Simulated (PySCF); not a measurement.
Gas-phase reaction: 2 BCl2 + H2O2 = 2 BCl2OH

Energies from PySCF, thermal terms from the rigid-rotor harmonic-oscillator model, ideal gas at 1 bar. † marks an energy on the PBE0/def2-TZVP geometry and frequencies; other levels use their own. CCSD(T) freezes the core. 6-31G* has spherical d functions here. Open shells (unrestricted): BCl2 (multiplicity 2); the rest are closed-shell singlets. B3LYP is the form with VWN-RPA correlation. BCl2OH: computed as isolated molecules; such fragments, hydroxides, amides, oligomers or adducts are transient or little studied in the gas. CCSD(T) isn't extrapolated to the basis-set limit.

| level | ΔH°(298 K), kJ |
|---|---|
| B3LYP/6-31G* | -1000 |
| CCSD(T)/def2-SVP† | ___ |
| M06-2X/def2-TZVP† | -1028 |
| PBE/def2-TZVP† | ___ |
| r2SCAN/def2-TZVP† | -988 |

Q: What belongs in the gaps?

A: 
- CCSD(T)/def2-SVP†, ΔH°(298 K), kJ: -1033
- PBE/def2-TZVP†, ΔH°(298 K), kJ: -971
